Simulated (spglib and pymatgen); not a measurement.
## LaSi in Pnma

Space group Pnma (No. 62); a = 8.493 Å, b = 4.007 Å, c = 6.070 Å, α = 90.00°, β = 90.00°, γ = 90.00°

```json
[
 {"atom": "La", "site": "4c", "symmetry": ".m.", "x": "0.1799", "y": "0.2500", "z": "0.1128"},
 {"atom": "Si", "site": "4c", "symmetry": ".m.", "x": "0.0330", "y": "0.2500", "z": "0.6162"}
]
```

The cell is strained by +2 % along [001]; perpendicular directions and fractional coordinates are kept.

Give the symmetry of the changed crystal and its independent sites.

Orthorhombic, point group mmm (order 8, from 8), Pearson symbol oP8. (No energy is implied.) Sites in one of the equivalent settings:

Space group Pnma (No. 62); a = 8.4926 Å, b = 4.0073 Å, c = 6.1909 Å, α = 90.00°, β = 90.00°, γ = 90.00°

| atom | site | symmetry | x | y | z |
|---|---|---|---|---|---|
| La | 4c | .m. | 0.1799 | 0.2500 | 0.1128 |
| Si | 4c | .m. | 0.0330 | 0.2500 | 0.6162 |

The structure is the DFT-relaxed one (GGA, GGA+U or r2SCAN) of Materials Project entry mp-1860. Analysis: spglib and pymatgen, 0.01 Å.
